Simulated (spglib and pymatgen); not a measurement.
Cs₂LiPrBr₆: cubic, a = 11.3996 Å, b = 11.3996 Å, c = 11.3996 Å, α = 90.00°, β = 90.00°, γ = 90.00°.

**Question.** Compute d for (-2 2 3) and (2 -1 3) and their interplanar angle.

**Answer.** d(-2 2 3) = 2.765 Å, d(2 -1 3) = 3.047 Å, angle between normals 78.8°; both lie in the zone [9 12 -2].

**Question.** Compute d for (-2 0 3) and (-1 -2 3) and their interplanar angle.

**Answer.** d(-2 0 3) = 3.162 Å, d(-1 -2 3) = 3.047 Å, angle between normals 35.4°; both lie in the zone [634].

**Question.** Give the spacings of the planes (1 0 -1) and (3 3 -1) and the angle between them.

**Answer.** d(1 0 -1) = 8.061 Å, d(3 3 -1) = 2.615 Å, angle between normals 49.5°; both lie in the zone [3 -2 3].

Structure: Materials Project mp-1111839, relaxed with DFT. (spglib and pymatgen; tolerance 0.01 Å.)
